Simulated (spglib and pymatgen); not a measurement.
# MnAs in Pnma

Space group Pnma (No. 62); a = 5.557 Å, b = 3.423 Å, c = 6.035 Å, α = 90.00°, β = 90.00°, γ = 90.00°

| atom | site | symmetry | x | y | z |
|---|---|---|---|---|---|
| Mn | 4c | .m. | 0.0033 | 0.2500 | 0.1898 |
| As | 4c | .m. | 0.1965 | 0.2500 | 0.5812 |

Problem. What layers does a cut along (110) meet, and what is the surface unit cell?

Solution. Surface mesh 6.035 Å × 6.527 Å, angle 90.0°, area 39.39 Å². The stacking repeats (up to a lateral shift) every 2.914 Å. Layers (atoms within 0.1 Å grouped), per mesh:

| layer | height (Å) | atoms | gap to next (Å) |
|---|---|---|---|
| 1 | 0.01 | Mn2 | 0.57 |
| 2 | 0.58 | As | 0.31 |
| 3 | 0.89 | As | 0.57 |
| 4 | 1.47 | Mn2 | 0.57 |
| 5 | 2.04 | As | 0.31 |
| 6 | 2.35 | As | 0.57 |

The structure is the DFT-relaxed one (GGA, GGA+U or r2SCAN) of Materials Project entry mp-22240. Analysis: spglib and pymatgen, 0.01 Å.
